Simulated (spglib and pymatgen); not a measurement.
```cif
data_Al12Cu12Gd2
_chemical_formula_sum 'Gd2 Al12 Cu12'
_space_group_name_H-M_alt 'Immm'
_space_group_IT_number 71
_space_group_name_Hall '-I 2 2'
_cell_length_a 4.98616
_cell_length_b 8.57141
_cell_length_c 8.70483
_cell_angle_alpha 90.000
_cell_angle_beta 90.000
_cell_angle_gamma 90.000
loop_
_atom_site_label
_atom_site_type_symbol
_atom_site_symmetry_multiplicity
_atom_site_Wyckoff_symbol
_atom_site_fract_x
_atom_site_fract_y
_atom_site_fract_z
_atom_site_occupancy
Gd1 Gd 2 a 0.00000 0.00000 0.00000 1
Al1 Al 4 i 0.00000 0.00000 0.34937 1
Al2 Al 4 g 0.00000 0.34681 0.00000 1
Al3 Al 4 j 0.50000 0.00000 0.20377 1
Cu1 Cu 8 k 0.25000 0.25000 0.25000 1
Cu2 Cu 4 h 0.50000 0.23084 0.00000 1
```

Task: Decompose the zone-centre vibrations into irreducible representations and say which are IR or Raman active.

Result: Point group mmm, 13 atoms in the primitive cell, 39 modes. Γ = 4Ag + 2B1g + 2B2g + 4B3g + 3Au + 8B1u + 8B2u + 8B3u. Acoustic: B1u + B2u + B3u. IR active: 7B1u + 7B2u + 7B3u. Raman active: 4Ag + 2B1g + 2B2g + 4B3g. Silent: 3Au. (Labels as in phonopy's character tables, standard setting.)

Coordinates from mp-1225036 of the Materials Project (computed, not measured). Worked out with spglib and pymatgen to 0.01 Å.
